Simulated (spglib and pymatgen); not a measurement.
## K₃GaS₃ structure problem

```yaml
crystal:
  lattice:
    - [7.75501, 0.00000, 0.00000]
    - [0.00000, 12.53859, 0.00000]
    - [-6.18309, 0.00000, 8.02728]
  atoms:
    - { symbol: K, position: [0.65927, 0.91024, 0.39255] }
    - { symbol: K, position: [0.34073, 0.08976, 0.60745] }
    - { symbol: K, position: [0.34073, 0.41024, 0.10745] }
    - { symbol: K, position: [0.65927, 0.58976, 0.89255] }
    - { symbol: K, position: [0.86340, 0.18897, 0.57816] }
    - { symbol: K, position: [0.13660, 0.81103, 0.42184] }
    - { symbol: K, position: [0.13660, 0.68897, 0.92184] }
    - { symbol: K, position: [0.86340, 0.31103, 0.07816] }
    - { symbol: K, position: [0.61961, 0.62548, 0.47343] }
    - { symbol: K, position: [0.38039, 0.37452, 0.52657] }
    - { symbol: K, position: [0.38039, 0.12548, 0.02657] }
    - { symbol: K, position: [0.61961, 0.87452, 0.97343] }
    - { symbol: Ga, position: [0.93587, 0.93989, 0.83638] }
    - { symbol: Ga, position: [0.06413, 0.06011, 0.16362] }
    - { symbol: Ga, position: [0.06413, 0.43989, 0.66362] }
    - { symbol: Ga, position: [0.93587, 0.56011, 0.33638] }
    - { symbol: S, position: [0.84475, 0.39319, 0.37871] }
    - { symbol: S, position: [0.15525, 0.60681, 0.62129] }
    - { symbol: S, position: [0.15525, 0.89319, 0.12129] }
    - { symbol: S, position: [0.84475, 0.10681, 0.87871] }
    - { symbol: S, position: [0.65500, 0.67615, 0.18949] }
    - { symbol: S, position: [0.34500, 0.32385, 0.81051] }
    - { symbol: S, position: [0.34500, 0.17615, 0.31051] }
    - { symbol: S, position: [0.65500, 0.82385, 0.68949] }
    - { symbol: S, position: [0.12606, 0.54634, 0.23689] }
    - { symbol: S, position: [0.87394, 0.45366, 0.76311] }
    - { symbol: S, position: [0.87394, 0.04634, 0.26311] }
    - { symbol: S, position: [0.12606, 0.95366, 0.73689] }
```

**Question.** Convert this structure to an XYZ file.

**Answer.** 
```xyz
28
Lattice="7.7550 0.0000 0.0000 0.0000 12.5386 0.0000 -6.1831 0.0000 8.0273" Properties=species:S:1:pos:R:3 pbc="T T T"
K      2.6855    11.4131     3.1511
K     -1.1136     1.1255     4.8762
K      1.9780     5.1438     0.8625
K     -0.4061     7.3948     7.1647
K      3.1209     2.3694     4.6411
K     -1.5489    10.1692     3.3862
K     -4.6405     8.6387     7.3999
K      6.2124     3.8999     0.6274
K      1.8778     7.8426     3.8004
K     -0.3059     4.6960     4.2269
K      2.7856     1.5733     0.2133
K     -1.2137    10.9652     7.8140
Ga     2.0863    11.7849     6.7139
Ga    -0.5143     0.7537     1.3134
Ga    -3.6059     5.5156     5.3271
Ga     5.1778     7.0230     2.7002
S      4.2094     4.9300     3.0400
S     -2.6375     7.6085     4.9873
S      0.4540    11.1993     0.9736
S      1.1179     1.3392     7.0536
S      3.9079     8.4780     1.5211
S     -2.3360     4.0606     6.5062
S      0.7556     2.2087     2.4926
S      0.8164    10.3299     5.5347
S     -0.4871     6.8503     1.9016
S      2.0590     5.6883     6.1257
S      5.1506     0.5810     2.1121
S     -3.5787    11.9576     5.9152
```

The structure is the DFT-relaxed one (GGA, GGA+U or r2SCAN) of Materials Project entry mp-541686. Analysis: spglib and pymatgen, 0.01 Å.
